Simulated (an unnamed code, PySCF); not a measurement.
Gas-phase reaction (SMILES): CO[Si](O)(O)O + Cl (HCl) -> O[Si](O)(O)Cl [chloro(trihydroxy)silane] + CO (CH4O) [methanol]; hydrogen chloride cleaves one Si-O bond, a model of a ligand-exchange step.

Each molecule is optimised on its own at B3LYP-D3(BJ)/def2-TZVP (unnamed code), one conformer each, not searched for the lowest. Cores are frozen in the correlated levels unless marked. Spin-orbit coupling is left out. No relativistic terms. CBS marks a two-point X^-3 extrapolation of the correlation energy; Hartree-Fock from the larger set. [CCSD(T)-MP2]/basis is that difference in the basis named. Thermal terms are rigid-rotor harmonic-oscillator values from B3LYP-D3(BJ) frequencies (unnamed code or PySCF) at 298.15 K and 1 atm. 1 Eh = 627.5095 kcal/mol.

| species | E, RI-MP2/CBS(aug-cc-pV(T+d)Z,aug-cc-pV(Q+d)Z)+[CCSD(T)-MP2]/aug-cc-pV(T+d)Z (unnamed code) (Eh) | E, PBE0-D4/def2-TZVPD (unnamed code + dftd4) (Eh) | H - E (Eh) |
|---|---|---|---|
| CO[Si](O)(O)O | -631.64756 | -631.99342 | 0.09575 |
| Cl (HCl) | -460.37874 | -460.66608 | 0.01000 |
| O[Si](O)(O)Cl | -976.40476 | -977.01627 | 0.05273 |
| CO (CH4O) | -115.61566 | -115.64059 | 0.05533 |

Problem. Work out ΔE and ΔH at 298.15 K at the first level, then ΔH at the second.

Solution. 
1. ΔE = [(-976.40476) + (-115.61566)] - [(-631.64756) + (-460.37874)] = 0.00588 Eh = 3.7 kcal/mol at RI-MP2/CBS(aug-cc-pV(T+d)Z,aug-cc-pV(Q+d)Z)+[CCSD(T)-MP2]/aug-cc-pV(T+d)Z.
2. The terms H - E add up to 0.00231 Eh, so ΔH = (0.00588 + (0.00231))×627.5095 = 5.1 kcal/mol.
3. At PBE0-D4/def2-TZVPD the same steps give ΔE = 1.7 and ΔH = 3.1 kcal/mol, a shift of -2.0 from the first level.
4. These values are not checked against measurement here, since the tables used lack a sound gas-phase enthalpy of formation for at least one species.
